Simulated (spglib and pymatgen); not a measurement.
# K(Cu2As)2 in R-3m

Space group R-3m, hexagonal axes (No. 166); a = 4.087 Å, b = 4.087 Å, c = 25.867 Å, α = 90.00°, β = 90.00°, γ = 120.00°

```
atom  site  symmetry       x       y       z
----  ----  --------  ------  ------  ------
K       3a       -3m  0.0000  0.0000  0.0000
Cu      6c        3m  0.0000  0.0000  0.1453
Cu      6c        3m  0.0000  0.0000  0.4466
As      6c        3m  0.0000  0.0000  0.2408
```

Question: How many optical modes are there at Γ, of which symmetry, and which show in IR and Raman spectra?

Answer: Point group -3m, 7 atoms in the primitive cell, 21 modes. Γ = 3A1g + 3Eg + 4A2u + 4Eu. Acoustic: A2u + Eu. IR active: 3A2u + 3Eu. Raman active: 3A1g + 3Eg. Silent: none. (Labels as in phonopy's character tables, standard setting.)

The structure is the DFT-relaxed one (GGA, GGA+U or r2SCAN) of Materials Project entry mp-8608. Worked out with spglib and pymatgen to 0.01 Å.
